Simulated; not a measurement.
**A self-consistent single point of VMo2S4 (P1, 7 atoms in the cell) with the unnamed code**

Computed with LDA (PW92), PAW files made with PBE (plane waves; the unnamed code).

Input as run:

Input for the unnamed code:
```yaml
# V(MoS2)2
crystal:
  lattice:
    - [6.401125, -1.613490, 0.000000]
    - [6.401125, 1.613490, 0.000000]
    - [-2.488651, 0.000000, 5.505909]
  atoms:
    - { symbol: V, position: [-0.017998, 0.015315, -0.001772], spin: 2.0 }
    - { symbol: Mo, position: [0.252021, 0.262698, 0.319150] }
    - { symbol: Mo, position: [0.742193, 0.737697, 0.677917] }
    - { symbol: S, position: [0.916643, 0.876515, 0.560793] }
    - { symbol: S, position: [0.125842, 0.094259, 0.436623] }
    - { symbol: S, position: [0.638645, 0.631325, 0.973502] }
    - { symbol: S, position: [0.342654, 0.382192, 0.033787] }
basis:
  ecutwfc: 420.0
kpoints:
  mp_grid: { grid: [7, 7, 4] }
hamiltonian:
  xc: lda
  pseudopotentials: { paw: { folder: ./paw }, kind: paw }
magnetization:
  spin_polarized: true
scf:
  occupations: { method: methfessel_paxton, width: 0.136 }
output:
  forces: true
  eigenvalues: true
  stress: true
```

The program printed (abridged):

```
WARN dft: RAYON_NUM_THREADS=1 ignored (pool sized by the plan → 1); use --threads N
basis.fft_grid_basis auto: the FFT boxes are laid along the combinations [[1, -1, 0], [0, 1, 0], [0, 0, 1]] of the cell's own vectors, 3.227, 6.601 and 6.042 Å …
Pseudopotentials: kind: paw
Pseudopotential: V, paw, valence charge 13
Pseudopotential: Mo, paw, valence charge 14
Pseudopotential: S, paw, valence charge 6
Crystal: 7 atoms, lattice volume = 113.732 Å³
Basis set: ecut = 420 eV, 2233 PW (Γ), FFT grids on a1−a2, a2, a3
Bands: 41, of which v1, the nominal top of the filled ones, is band 33 counted from 1 (32 counted from 0)
Symmetry: 1 space group operations
Space group: P1 (ITA 1), of the structure as read, at distance tolerance 4.8e-5 Å
Magnetic group: BNS 1.1 (UNI 1), of the structure as read, at distance tolerance 4.8e-5 Å
k-points: 99 of 196 (time reversal used)
PAW frozen core: V, regenerated for the run's functional, and the local potential with it
PAW frozen core: Mo, regenerated for the run's functional, and the local potential with it
PAW frozen core: S, regenerated for the run's functional, and the local potential with it
Initial density: superposition of atomic densities (chi_scale 0.1, normalization cell, long waves kept (reshape's long-wave potential 0.08 eV rms))
Starting moments: Σ|m| = 2 μB on 1 of 7 sites
Initial wavefunctions: pseudopotential atomic-orbital guess
Eigensolver: davidson
Functional: x = slater, c = lda
SCF iter   1: F=—  HF=-16033.813886 eV  |F-HF|=—  |Δ(HF+E_count)|=         —  Δρ=6.82e-2 (↑6.02e-2 ↓6.82e-2)  dr2=4.68e1  dr2_m=1.22e-1  M=1.582 μB ∫|m|=1.689 μB  β_m=0.30  ethr=3.10e-3  ⟨swp⟩=8.3  Hψ=38582  notcnv=0
Mixer restart at iter 1: flushing history
all-band conjugate gradients solve this SCF's bands
preconditioner: auto → Kerker (q_TF=auto, 2.485 Å⁻¹)
spin=Collinear: Kerker preconditioning applied to the charge; magnetization (m = ρ↑ − ρ↓) channel mixes plain (no charge-response kernel on spin).
SCF iter   2: F=—  HF=-16032.140082 eV  |F-HF|=—  |Δ(HF+E_count)|=    1.67e0  Δρ=4.33e-2 (↑3.14e-2 ↓4.33e-2)  dr2=1.53e1  dr2_m=3.00e-1  M=1.307 μB ∫|m|=1.384 μB  β_m=0.46  ethr=3.10e-3  ⟨swp⟩=3.8  Hψ=18199  notcnv=0  defer=404
   [... lines left out ...]
SCF iter  15: F=—  HF=-16030.232121 eV  |F-HF|=—  |Δ(HF+E_count)|=   9.70e-5  S|Δr|=    0.00e0  Δρ=1.20e-4 (↑1.13e-4 ↓1.20e-4)  dr2=1.42e-4  dr2_m=1.53e-6  M=1.825 μB ∫|m|=1.911 μB  β_m=0.61  ethr=2.88e-8  ⟨swp⟩=3.0  Hψ=15432  notcnv=0  defer=336
SCF iter  16: F=—  HF=-16030.232111 eV  |F-HF|=—  |Δ(HF+E_count)|=   1.07e-5  S|Δr|=    0.00e0  Δρ=3.20e-5 (↑3.09e-5 ↓3.20e-5)  dr2=2.79e-6  dr2_m=6.90e-7  M=1.826 μB ∫|m|=1.911 μB  β_m=0.70  ethr=2.88e-8  ⟨swp⟩=2.6  Hψ=14197  notcnv=0  defer=336
SCF iter  17: F=—  HF=-16030.232111 eV  |F-HF|=—  |Δ(HF+E_count)|=   3.22e-7  S|Δr|=    0.00e0  Δρ=9.20e-6 (↑6.21e-6 ↓9.20e-6)  dr2=1.94e-7  dr2_m=4.09e-8  M=1.825 μB ∫|m|=1.911 μB  β_m=0.79  ethr=4.29e-9  ⟨swp⟩=2.3  Hψ=11008  notcnv=0  defer=336
SCF iter  18: F=-16030.232111 eV  HF=-16030.232111 eV  |F-HF|=4.02e-8  |Δ(HF+E_count)|=   2.22e-8  S|Δr|=    0.00e0  Δρ=3.67e-6 (↑3.67e-6 ↓2.28e-6)  dr2=4.74e-8  dr2_m=3.75e-9  M=1.826 μB ∫|m|=1.911 μB  ethr=1.54e-10  ⟨swp⟩=13.3  Hψ=38386  notcnv=0
SCF 1 converged in 18 iterations: F = -16030.232111 eV  dr2 = 4.74e-8
Stability not checked (fill_not_monotonic)
SCF converged after 18 iterations
Magnetization: 1.8257 μB (33.4128 up, 31.5872 down)
Absolute magnetization: 1.9132 μB (∫|ρ↑−ρ↓|, with the PAW one-centre terms)
Spin contamination: 0.0583 ħ² per cell (⟨S²⟩ above its minimum at these occupations)
Per-site moments (μB) at R_I (Å): [(1.263945133460018, 0.9830332754928661), (0.07030633861418972, 0.9377192740023116), (0.06401412762726777, 0.954832116174823), (0.00501805958042892, 0.9683071658784774), (0.002315207761702371, 0.9377192740023116), [...]
Free energy (F): -16030.232111 eV
Harris-Foulkes:  -16030.232111 eV  (|F-HF|=4.02e-8)
Internal energy: -16030.235257 eV  (E = F + TS)
E sigma→0 (E₀):  -16030.232897 eV
Entropy (-TS):   0.003146 eV (0.449 meV/atom)
Fermi energy:    12.954602 eV
Step filling:    the computed levels leave a gap of 0.0092 eV = 0.1 smearing widths
--- Per-component energies (eV) ---
  E_band       = -426.108355
  E_kinetic    = 1571.106276
  E_local      = -4448.335487  (includes V_loc(G=0)·N_el)
  E_nonlocal   = 537.308892
  E_hartree    = 1707.459120
  E_xc         = -819.289755
  E_vxc        = -918.225841  (∫ρ·V_xc dr)
  E_paw        = -9583.271578  (= ΣΔE_a)
  E_vpaw       = -582.890389  (= ΣTr[D̂ρ^β])
  E_aug_tail   = 0.001100  (compensation charges beyond the density's cutoff)
  E_ewald      = -4997.118397
  E_core_change = 1.904572  (= ΣΔE_core)
  E_smearing   = 0.003146  (= −TS)
  E_closure    = 0.000000  (closes the sum)
  Σ components = -16030.232111   (vs F -16030.232111, Δ=0.00e0)
--- Forces (eV/Å), atoms counted from 1 ---
  atom   1  V     -0.15486321    -0.34323288     0.15285549
  atom   2  Mo     1.24430293    -0.70518615    -0.50916062
   [... lines left out ...]
--- Stress (GPa, compression-positive) ---
       -6.701635       0.667607      -0.991492
        0.667608      -9.712314       0.016558
       -0.991500       0.016557      -8.486941
  P = ⅓ Tr σ = -8.3003 GPa (-83.003 kbar)
  The stress holds the Pulay correction. Without it, at fixed plane waves, as pw.x and ABINIT print it: P = -8.3563 GPa
--- Band table (eV; the first three rows and the last of 198) ---
  k-point 0 ↑: bands = ["-51.5049", "-48.5249", "-48.4274", "-25.7356", "-25.6923", "-25.6441", "-22.9388", "-22.7762", "-22.6889", "-22.6372", "-22.4707", "-22.3739", "-2.5229", "-1.0332", "-0.7425", "-0.5340", "5.3417", "5.6621", "6.4826", [...]
  k-point 1 ↑: bands = ["-51.5049", "-48.5247", "-48.4277", "-25.7354", "-25.6923", "-25.6442", "-22.9317", "-22.7763", "-22.6882", "-22.6369", "-22.4716", "-22.3823", "-2.3025", "-1.1241", "-0.9910", "-0.5549", "5.4573", "6.2059", "6.6691", [...]
  k-point 2 ↑: bands = ["-51.5049", "-48.5244", "-48.4279", "-25.7352", "-25.6923", "-25.6442", "-22.9244", "-22.7764", "-22.6874", "-22.6366", "-22.4724", "-22.3908", "-1.7792", "-1.6696", "-1.0874", "-0.5732", "5.8160", "6.7175", "6.8985", [...]
  k-point 98 ↓: bands = ["-50.1766", "-48.4163", "-48.3929", "-24.6157", "-24.4196", "-24.2292", "-22.9179", "-22.8915", "-22.6380", "-22.5900", "-22.4429", "-22.3725", "-1.0282", "-0.6347", "-0.4520", "-0.1881", "5.8010", "6.2075", "6.4572", [...]
```

The run converged in 18 iterations.

The starting cell comes from a database of computed structures (which also holds hypothetical and non-ambient phases and stackings), without a prior relaxation at this level. Its atoms were displaced at random from the sites of space group no. 12. With one magnetic atom in the cell only a parallel order is possible. With a pressure of about -8 GPa the cell is away from its equilibrium volume at this level. Forces in this geometry exceed 1 eV/Å. The unnamed code's pressure includes its estimate of the finite-basis (Pulay) stress.

Cost on one core of a shared machine: roughly 3 min.
